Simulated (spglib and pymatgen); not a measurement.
RbTiI₃ structure problem

Space group P6₃cm (No. 185); a = b = 14.1368 Å, c = 7.0096 Å, α = β = 90.00°, γ = 120.00°

```json
[
 {"atom": "Rb", "site": "6c", "symmetry": "..m", "x": "0.3299", "y": "0.3299", "z": "0.2862"},
 {"atom": "Ti", "site": "4b", "symmetry": "3..", "x": "0.3333", "y": "0.6667", "z": "0.0866"},
 {"atom": "Ti", "site": "2a", "symmetry": "3.m", "x": "0.0000", "y": "0.0000", "z": "0.4943"},
 {"atom": "I", "site": "6c", "symmetry": "..m", "x": "0.1628", "y": "0.1628", "z": "0.7431"},
 {"atom": "I", "site": "12d", "symmetry": "1", "x": "0.1712", "y": "0.5041", "z": "0.3371"}
]
```

Primitive lattice vectors (Å):
```
14.1368   0.0000   0.0000
-7.0684  12.2428   0.0000
 0.0000   0.0000   7.0096
```

Give the reciprocal lattice vectors (with 2π) and the volume of the Brillouin zone.

rows in 1/Å:
```
0.4445  0.2566  0.0000
0.0000  0.5132  0.0000
0.0000  0.0000  0.8964
```

Zone volume 0.2045 Å⁻³.

How many irreducible k-points remain of a Γ-centred 2×2×3 mesh, with time reversal?

4 of 12.

Structure: Materials Project mp-27812, relaxed with DFT. Worked out with spglib and pymatgen to 0.01 Å.
